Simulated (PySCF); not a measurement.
Gas-phase reaction: 3 HOBr + H₂O = 3 HBr + 2 HO₂

Energies from PySCF (xtb for GFN2), thermal terms from the rigid-rotor harmonic-oscillator model, ideal gas at 1 bar. † marks an energy on the PBE0/def2-TZVP geometry and frequencies; other levels use their own. MP2 and CCSD(T) freeze the core. 6-31G* has spherical d functions here. Open shells (unrestricted): HO₂ (multiplicity 2); the rest are closed-shell singlets. GFN2 has no spin-polarisation term. Br: all electrons, no relativistic terms. MP2 isn't extrapolated to the basis-set limit. CCSD(T) isn't extrapolated to the basis-set limit.

```tsv
level	ΔH°(298 K), kJ
BLYP/def2-TZVP†	…
CCSD(T)/def2-TZVPP†	317
GFN2-xTB	…
HF/6-31G*	95
HF/def2-TZVP†	…
MP2/def2-SVP†	278
PBE/def2-TZVP†	286
PBE0/def2-QZVP†	…
PBE0/def2-SVP†	212
r2SCAN/def2-TZVP†	272
```

Task: Some entries are withheld; supply them.

Result: 
- BLYP/def2-TZVP†, ΔH°(298 K), kJ: 281
- GFN2-xTB, ΔH°(298 K), kJ: 543
- HF/def2-TZVP†, ΔH°(298 K), kJ: 148
- PBE0/def2-QZVP†, ΔH°(298 K), kJ: 296
